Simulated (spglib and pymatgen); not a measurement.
Input:

```yaml
crystal:
  lattice:
    - [7.80719, 0.00000, 0.00000]
    - [-3.90360, 6.76122, 0.00000]
    - [0.00000, 0.00000, 3.78546]
  atoms:
    - { symbol: Tb, position: [0.59837, 0.00000, 0.50000] }
    - { symbol: Tb, position: [0.40163, 0.40163, 0.50000] }
    - { symbol: Tb, position: [0.00000, 0.59837, 0.50000] }
    - { symbol: Tl, position: [0.26811, 0.00000, 0.00000] }
    - { symbol: Tl, position: [0.73189, 0.73189, 0.00000] }
    - { symbol: Tl, position: [0.00000, 0.26811, 0.00000] }
    - { symbol: Pd, position: [0.00000, 0.00000, 0.50000] }
    - { symbol: Pd, position: [0.33333, 0.66667, 0.00000] }
    - { symbol: Pd, position: [0.66667, 0.33333, 0.00000] }
```

**Question.** Reduce this cell to its standard setting and name the space group.

**Answer.** Hexagonal, point group -6m2, Pearson symbol hP9; the primitive cell holds 9 atoms. Sites, in one of the equivalent choices of origin:

Space group P-62m (No. 189); a = 7.8072 Å, b = 7.8072 Å, c = 3.7855 Å, α = 90.00°, β = 90.00°, γ = 120.00°

| atom | site | symmetry | x | y | z |
|---|---|---|---|---|---|
| Tb | 3g | m2m | 0.4016 | 0.4016 | 0.5000 |
| Tl | 3f | m2m | 0.0000 | 0.2681 | 0.0000 |
| Pd | 1b | -62m | 0.0000 | 0.0000 | 0.5000 |
| Pd | 2c | -6.. | 0.3333 | 0.6667 | 0.0000 |

Coordinates from mp-30837 of the Materials Project (computed, not measured). Analysis: spglib and pymatgen, 0.01 Å.
